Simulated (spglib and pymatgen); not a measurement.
**PmS₂ structure problem**

```yaml
crystal:
  lattice:
    - [8.06870, 0.00000, 0.00000]
    - [0.00000, 4.01685, 0.00000]
    - [-0.01525, 0.00000, 8.01506]
  atoms:
    - { symbol: Pm, position: [0.72429, 0.71075, 0.37066] }
    - { symbol: Pm, position: [0.27571, 0.28925, 0.62934] }
    - { symbol: Pm, position: [0.27571, 0.21075, 0.12934] }
    - { symbol: Pm, position: [0.72429, 0.78925, 0.87066] }
    - { symbol: S, position: [0.99706, 0.15520, 0.39238] }
    - { symbol: S, position: [0.00294, 0.84480, 0.60762] }
    - { symbol: S, position: [0.00294, 0.65520, 0.10762] }
    - { symbol: S, position: [0.99706, 0.34480, 0.89238] }
    - { symbol: S, position: [0.36745, 0.73859, 0.37436] }
    - { symbol: S, position: [0.63255, 0.26141, 0.62564] }
    - { symbol: S, position: [0.63255, 0.23859, 0.12564] }
    - { symbol: S, position: [0.36745, 0.76141, 0.87436] }
```

### Question
Give it as an XYZ file.

### Answer

```xyz
12
Lattice="8.0687 0.0000 0.0000 0.0000 4.0168 0.0000 -0.0152 0.0000 8.0151" Properties=species:S:1:pos:R:3 pbc="T T T"
Pm     5.8384     2.8550     2.9709
Pm     2.2150     1.1619     5.0442
Pm     2.2226     0.8466     1.0367
Pm     5.8308     3.1703     6.9784
S      8.0390     0.6234     3.1449
S      0.0145     3.3934     4.8701
S      0.0221     2.6318     0.8626
S      8.0314     1.3850     7.1525
S      2.9591     2.9668     3.0005
S      5.0943     1.0500     5.0145
S      5.1019     0.9584     1.0070
S      2.9515     3.0585     7.0080
```

Coordinates from mp-1232276 of the Materials Project (computed, not measured). Analysis: spglib and pymatgen, 0.01 Å.
